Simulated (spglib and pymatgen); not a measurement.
# VPH₇N₂O₅: a form to analyse

An unreduced description of a crystal follows.

```
CELL_PARAMETERS angstrom
      7.04970     0.00000    -8.56092
      6.90767     4.95945     0.00000
      0.00000    -4.95945     0.00000
ATOMIC_POSITIONS crystal
  H  0.70443 0.86332 0.73347
  H  0.13193 0.04922 0.23777
  H  0.67443 0.05632 0.68907
  H  0.27933 0.03392 0.34857
  H  0.12043 0.30492 0.47877
  H  0.25103 0.28992 0.96377
  H  0.11723 0.54442 0.02287
  H  0.66703 0.73152 0.10167
  H  0.09213 0.56092 0.37557
  H  0.25423 0.05042 0.02887
  H  0.23953 0.54562 0.23417
  H  0.69703 0.53852 0.67127
  H  0.83663 0.55562 0.76797
  H  0.53483 0.03922 0.75157
  N  0.74973 0.55782 0.84617
  N  0.62173 0.03702 0.82537
  N  0.19603 0.11092 0.27437
  N  0.17543 0.48392 0.14737
  O  0.90763 0.99292 0.83267
  O  0.43193 0.23262 0.46757
  O  0.99173 0.01732 0.33017
  O  0.98843 0.66242 0.84137
  O  0.93953 0.36222 0.09717
  O  0.38303 0.93242 0.61137
  O  0.37973 0.57752 0.39037
  O  0.63373 0.47662 0.24067
  O  0.73773 0.11822 0.38227
  O  0.46383 0.60192 0.94167
  P  0.46223 0.65502 0.29777
  P  0.90923 0.93982 0.08257
  V  0.52463 0.31962 0.41667
  V  0.84683 0.27522 0.87227
```

Problem. What is the symmetry of this crystal? Give space group, standard cell and sites.

Solution. Monoclinic, point group 2, Pearson symbol mP32; the primitive cell holds 32 atoms. Sites, in one of the equivalent choices of origin:

Space group P2₁ (No. 4); a = 6.908 Å, b = 4.959 Å, c = 8.562 Å, α = γ = 90.00°, β = 90.95°

```json
[
 {"atom": "V", "site": "2a", "symmetry": "1", "x": "0.6389", "y": "0.3384", "z": "0.3389"},
 {"atom": "H", "site": "2a", "symmetry": "1", "x": "0.0578", "y": "0.2616", "z": "0.9347"},
 {"atom": "H", "site": "2a", "symmetry": "1", "x": "0.0846", "y": "0.0653", "z": "0.4813"},
 {"atom": "H", "site": "2a", "symmetry": "1", "x": "0.0909", "y": "0.2231", "z": "0.6509"},
 {"atom": "H", "site": "2a", "symmetry": "1", "x": "0.1785", "y": "0.4570", "z": "0.0685"},
 {"atom": "H", "site": "2a", "symmetry": "1", "x": "0.1699", "y": "0.1208", "z": "0.0936"},
 {"atom": "H", "site": "2a", "symmetry": "1", "x": "0.2476", "y": "0.3027", "z": "0.5113"},
 {"atom": "H", "site": "2a", "symmetry": "1", "x": "0.3020", "y": "0.2469", "z": "0.9462"},
 {"atom": "P", "site": "2a", "symmetry": "1", "x": "0.3659", "y": "0.7927", "z": "0.2765"},
 {"atom": "N", "site": "2a", "symmetry": "1", "x": "0.1756", "y": "0.1471", "z": "0.5640"},
 {"atom": "N", "site": "2a", "symmetry": "1", "x": "0.1762", "y": "0.2720", "z": "0.0103"},
 {"atom": "O", "site": "2a", "symmetry": "1", "x": "0.1677", "y": "0.7565", "z": "0.1973"},
 {"atom": "O", "site": "2a", "symmetry": "1", "x": "0.8186", "y": "0.2005", "z": "0.2462"},
 {"atom": "O", "site": "2a", "symmetry": "1", "x": "0.6272", "y": "0.1714", "z": "0.5520"},
 {"atom": "O", "site": "2a", "symmetry": "1", "x": "0.4174", "y": "0.0957", "z": "0.2781"},
 {"atom": "O", "site": "2a", "symmetry": "1", "x": "0.5259", "y": "0.6226", "z": "0.1940"}
]
```

The structure is the DFT-relaxed one (GGA, GGA+U or r2SCAN) of Materials Project entry mp-758131. By spglib and pymatgen, symprec 0.01 Å.
